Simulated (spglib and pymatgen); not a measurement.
```cif
data_Cl24K8W4
_chemical_formula_sum 'K8 W4 Cl24'
_space_group_name_H-M_alt 'Fm-3m'
_space_group_IT_number 225
_space_group_name_Hall '-F 4 2 3'
_cell_length_a 9.83692
_cell_length_b 9.83692
_cell_length_c 9.83692
_cell_angle_alpha 90.000
_cell_angle_beta 90.000
_cell_angle_gamma 90.000
loop_
_atom_site_label
_atom_site_type_symbol
_atom_site_symmetry_multiplicity
_atom_site_Wyckoff_symbol
_atom_site_fract_x
_atom_site_fract_y
_atom_site_fract_z
_atom_site_occupancy
K1 K 8 c 0.25000 0.25000 0.25000 1
W1 W 4 a 0.00000 0.00000 0.00000 1
Cl1 Cl 24 e 0.00000 0.00000 0.24207 1
```

Question: Do the factor-group analysis of the Γ-point phonons.

Answer: Point group m-3m, 9 atoms in the primitive cell, 27 modes. Γ = A1g + Eg + T1g + 2T2g + 4T1u + T2u. Acoustic: T1u. IR active: 3T1u. Raman active: A1g + Eg + 2T2g. Silent: T1g + T2u. (Labels as in phonopy's character tables, standard setting.)

Structure: Materials Project mp-568914, relaxed with DFT. By spglib and pymatgen, symprec 0.01 Å.
